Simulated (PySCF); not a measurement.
Gas-phase reaction: SiCl3F + 2 SiF4 = 3 SiF3 + 3 Cl

Computed with PySCF and rigid-rotor harmonic-oscillator thermochemistry at 1 bar. † marks an energy on the PBE0/def2-TZVP geometry and frequencies; other levels use their own. 6-31G* has spherical d functions here. Open shells (unrestricted): SiF3 (multiplicity 2), Cl (multiplicity 2, electronic degeneracy 6); the rest are closed-shell singlets. Spin-orbit splitting is ignored; it lowers the true energy and changes the entropy of Cl. The harmonic model lacks anharmonicity and excited electronic states, which grow with temperature; levels with a mode under 35 cm⁻¹ are left out.

ΔH° and ΔS° at 298 K: HF/6-31G* 1126 kJ, 457 J/K; HF/def2-TZVP† 1142 kJ, 454 J/K; PBE/def2-SVP 1427 kJ, 453 J/K; PBE/def2-TZVP† 1430 kJ, 454 J/K; PBE0/def2-QZVP† 1441 kJ, 454 J/K; PBE0/def2-TZVP 1445 kJ, 454 J/K.

Q: With the heat capacities included, give log10 K (1 bar) at 800, 1000, 1400, 1600, 2000 K from HF/6-31G*, HF/def2-TZVP†, PBE/def2-SVP, PBE/def2-TZVP†, PBE0/def2-QZVP†, PBE0/def2-TZVP.

A: 
```
T (K)  HF/6-31G*  HF/def2-TZVP†  PBE/def2-SVP  PBE/def2-TZVP†  PBE0/def2-QZVP†  PBE0/def2-TZVP
-----  ---------  -------------  ------------  --------------  ---------------  --------------
800        -49.6          -50.8         -69.5           -69.6            -70.3           -70.6
1000       -35.0          -35.9         -50.9           -51.0            -51.5           -51.8
1400       -18.2          -19.0         -29.7           -29.7            -30.1           -30.3
1600       -13.0          -13.7         -23.1           -23.1            -23.4           -23.6
2000        -5.7           -6.3         -13.8           -13.8            -14.1           -14.2
```
